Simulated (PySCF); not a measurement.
Gas-phase reaction: 5 C₃H₆ (propylene) = 6 CH₃ + 3 C₃H₄ (allene)

Energies from PySCF, thermal terms from the rigid-rotor harmonic-oscillator model, ideal gas at 1 bar. The comparison is the NASA 1993 polynomial table, which mixes measured and estimated data. † marks an energy on the PBE0/def2-TZVP geometry and frequencies. CCSD(T) freezes the core. Open shells (unrestricted): CH₃ (multiplicity 2); the rest are closed-shell singlets. CCSD(T) isn't extrapolated to the basis-set limit; its ΔH°(298 K) is 1341.2 kJ in def2-SVP and 1321.3 kJ in def2-TZVPP. The harmonic model lacks anharmonicity and excited electronic states, which grow with temperature; levels with a mode under 35 cm⁻¹ are left out. Internal rotation in C₃H₆ (propylene) is treated as a harmonic vibration of one conformer, which makes the entropy rough.

ΔH° and ΔS° at 298 K: table 1356 kJ, 562 J/K; BLYP/def2-TZVP† 1192 kJ, 573 J/K; CCSD(T)/def2-TZVPP† 1321 kJ, 573 J/K; HF/def2-TZVP† 938 kJ, 573 J/K.

Question: With the heat capacities included, give log10 K at 600, 1000, 1400, 1600, 2500 K for each.

Answer: 
```csv
T (K),table,BLYP/def2-TZVP†,CCSD(T)/def2-TZVPP†,HF/def2-TZVP†
600,-88.0,-73.1,-84.4,-51.0
1000,-40.2,-31.0,-37.8,-17.7
1400,-19.8,-13.1,-18.0,-3.7
1600,-13.4,-7.6,-11.8,0.7
2500,2.3,6.0,3.3,11.3
```
Ten kJ in ΔG° is worth 0.87 decades in K at 600 K and 0.21 at 2500 K. Holding ΔH° and ΔS° at their 298 K values would give 1.0 (table), 5.0 (BLYP/def2-TZVP†), 2.3 (CCSD(T)/def2-TZVPP†) at 2500 K.
